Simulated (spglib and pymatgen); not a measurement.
```
KAu(IO3)4
1.0
    6.86632    -2.84366     0.00000
    6.86632     2.84366     0.00000
   -2.77069     0.00000     8.05154
K Au I O
1 1 4 12
Direct
  0.01190   0.98810   0.00000
  0.20260   0.79740   0.50000
  0.65870   0.64150   0.34070
  0.35850   0.34130   0.65930
  0.63270   0.72930   0.83440
  0.27070   0.36730   0.16560
  0.81430   0.48590   0.52790
  0.51410   0.18570   0.47210
  0.60710   0.44070   0.19630
  0.55930   0.39290   0.80370
  0.31750   0.91610   0.40300
  0.08390   0.68250   0.59700
  0.66180   0.94240   0.80930
  0.05760   0.33820   0.19070
  0.52230   0.87290   0.03880
  0.12710   0.47770   0.96120
  0.28500   0.91980   0.73010
  0.08020   0.71500   0.26990
```

Q: Compute the reciprocal basis b1, b2, b3 (a_i·b_j = 2π δ_ij).

A: rows in 1/Å:
```
 0.4575  -1.1048   0.1574
 0.4575   1.1048   0.1574
 0.0000   0.0000   0.7804
```

Zone volume 0.7889 Å⁻³.

Q: Reduce the Γ-centred 7×7×4 Monkhorst–Pack mesh by symmetry and time reversal: how many points are left?

A: 60 of 196.

The structure is the DFT-relaxed one (GGA, GGA+U or r2SCAN) of Materials Project entry mp-1105366. Analysis: spglib and pymatgen, 0.01 Å.
